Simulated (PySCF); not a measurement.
Gas-phase reaction: 2 BH + BF = BH2F + 2 B

Method: PySCF energies plus ideal-gas RRHO corrections (1 bar). † marks an energy on the PBE0/def2-TZVP geometry and frequencies; other levels use their own. Open shells (unrestricted): B (multiplicity 2, electronic degeneracy 6); the rest are closed-shell singlets. Spin-orbit splitting is ignored; it lowers the true energy and changes the entropy of B. BH2F: computed as isolated molecules; such fragments, hydroxides, amides, oligomers or adducts are transient or little studied in the gas. The harmonic model lacks anharmonicity and excited electronic states, which grow with temperature; levels with a mode under 35 cm⁻¹ are left out.

ΔH° and ΔS° at 298 K: HF/def2-TZVP† -37 kJ, -14 J/K; PBE/def2-SVP 20 kJ, -15 J/K; PBE/def2-TZVP† 27 kJ, -14 J/K.

With the heat capacities included, give log10 K (1 bar) at 600, 800, 1200, 1400, 2500 K from HF/def2-TZVP†, PBE/def2-SVP, PBE/def2-TZVP†.


```csv
T (K),HF/def2-TZVP†,PBE/def2-SVP,PBE/def2-TZVP†
600,2.4,-2.6,-3.2
800,1.6,-2.1,-2.6
1200,0.8,-1.7,-2.0
1400,0.6,-1.5,-1.8
2500,0.1,-1.1,-1.2
```
